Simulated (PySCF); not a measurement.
Ligand exchange on a metal centre used in film growth or etching (Sc N(CH3)2-Br). Gas-phase values, no solvent. One relaxed conformer stands for each flexible species; it need not be the lowest.

Method: PBE-D3(BJ)/def2-TZVP // PBE-D3(BJ)/def2-SVP (PySCF). 

| species | mean distance from the central atom to its bonded neighbours (Å) | coordination number |
|---|---|---|
| 0 of 3 N(CH3)2 replaced by Br ([Sc(N(CH3)2)3]) | ? | 9 |
| 1 of 3 N(CH3)2 replaced by Br | ? | 5 |
| 2 of 3 N(CH3)2 replaced by Br ([Sc(N(CH3)2)(Br)2]) | 2.575 | 5 |
| 3 of 3 N(CH3)2 replaced by Br ([Sc(Br)3]) | 2.425 | 3 |

Problem. What belongs in the gaps?

Solution. 
- 0 of 3 N(CH3)2 replaced by Br ([Sc(N(CH3)2)3]), mean distance from the central atom to its bonded neighbours (Å): 2.712
- 1 of 3 N(CH3)2 replaced by Br, mean distance from the central atom to its bonded neighbours (Å): 2.465
